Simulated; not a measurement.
BHN, SMILES [B]=N, multiplicity 2.

The structure is a stationary point at PBE-D3(BJ)/def2-TZVPD. The isomer is the one that the SMILES or the coordinates give; other isomers of the formula were not compared.

Two levels are set side by side: PBE/def2-TZVPD and CAM-B3LYP/def2-TZVPD. Energy differences of separate SCF runs at the same geometry; the states with an electron removed or added have multiplicity 3 and 1. Differences are taken from unrounded values.

```csv
quantity,CAM-B3LYP
vertical ionisation energy (eV),11.51
vertical electron affinity (eV),1.78
```

Question: What does PBE give, and how far is it from CAM-B3LYP? (Estimate from the structure and the level; the computed values follow.)

Answer: 
| quantity | PBE | PBE minus CAM-B3LYP |
|---|---|---|
| vertical ionisation energy (eV) | 11.63 | 0.11 |
| vertical electron affinity (eV) | 1.64 | -0.14 |
